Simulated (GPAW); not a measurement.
## A short convergence ladder for ZnO (P3m1, 4 atoms in the cell)

```
CELL_PARAMETERS angstrom
      1.62987    -2.82303     0.00000
      1.62987     2.82303     0.00000
      0.00000     0.00000     5.22563
ATOMIC_POSITIONS crystal
  Zn 0.66667 0.33333 0.50957
  Zn 0.33333 0.66667 0.00000
  O  0.66667 0.33333 0.88200
  O  0.33333 0.66667 0.38200
```

Base method: PBE, GPAW PAW datasets PBE (gpaw-data 1.0.1) (plane waves; GPAW).

Base settings: mode = pw; ecut = 950 eV; xc = PBE; kpts = 3 3 2; mesh shift (steps) = 0 0 0; occupations.name = fermi-dirac; occupations.width = 0.02 eV; nbands = -4; convergence.density = 1e-05 e/electron; convergence.bands = -2.

Core times come from one kind of shared machine, to one figure; runs under 30 s give none.

**The relaxed cell against the cutoff**

On ZnO (P6_3mc, 4 atoms in the cell): atoms on their sites.

In this ladder: optimizer = LBFGS; fmax = 0.03 eV/Å.

The mesh stays at the base's, so the ladder's end is converged at best in this setting alone.

Only quantities that move along the ladder and can be compared are tabulated; the gap is left out on so coarse a mesh.

| ecut | relaxed volume (Å³/atom) | relaxation steps | core time / last (rough) |
|---|---|---|---|
| 475 eV | 10.876 | 5 | 0.2 |
| 570 eV | 11.866 | 3 | 0.2 |
| 665 eV | 12.213 | 3 | 0.2 |
| 810 eV | 12.345 | 3 | 0.3 |
| 950 eV | 12.353 | 3 | 0.4 |
| 1140 eV | 12.352 | 3 | 0.5 |
| 1425 eV | 12.353 | 3 | 0.6 |
| 1900 eV | 12.353 | 3 | 1 |

Coarsest ecut that holds the relaxed volume within 0.062 Å³/atom of the last step, with all finer ones: 810 eV, at about 0.3 of the last step's time; the step before is off by 0.14 Å³/atom.

At the lowest cutoff the cell relaxes to a volume 12 % smaller than at the highest.

On the base run: the starting cell has typed, rounded lattice constants, without a prior relaxation at this level. Its lattice was rescaled by up to half a per cent. One atom was moved a little off its site on purpose.
